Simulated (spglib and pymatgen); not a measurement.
Simulated powder pattern, Co Kα, λ = 1.79026 Å (kinematic, ideal powder, no thermal factors, no anomalous dispersion; the 14 strongest lines at most, above 1 %, up to 2θ = 90°):

```csv
2θ (°),I/Imax (%)
22.05,77
22.92,23
23.15,44
35.64,40
37.24,100
37.53,100
38.15,21
38.16,51
44.38,27
53.21,36
54.59,27
66.91,17
68.18,22
68.75,21
```

Problem. To which candidate does the pattern belong?
A. LiNd(WO4)2, P-1 (No. 2), a = 7.2221 Å, b = 7.4493 Å, c = 7.5379 Å, α = 113.76°, β = 115.54°, γ = 91.51°
B. LiNdTi2O6, Pm (No. 6), a = 5.4446 Å, b = 7.7162 Å, c = 5.5154 Å, α = γ = 90.00°, β = 90.87°
C. LiNdTi2O6, Pmc2₁ (No. 26), a = 7.6614 Å, b = 5.3767 Å, c = 5.6230 Å, α = β = γ = 90.00°
D. LiNd2OsO6, P2₁/c (No. 14), a = 5.4763 Å, b = 5.8501 Å, c = 9.4908 Å, α = γ = 90.00°, β = 124.65°

Solution. D, LiNd2OsO6, P2₁/c (No. 14), a = 5.4763 Å, b = 5.8501 Å, c = 9.4908 Å, α = γ = 90.00°, β = 124.65°

Other candidates: LiNdTi2O6, DFT-relaxed, Materials Project mp-1105323; LiNd(WO4)2, DFT-relaxed, Materials Project mp-1211137; LiNdTi2O6, DFT-relaxed, Materials Project mp-1105497.

Coordinates from mp-12450 of the Materials Project (computed, not measured). Analysis: spglib and pymatgen, 0.01 Å.
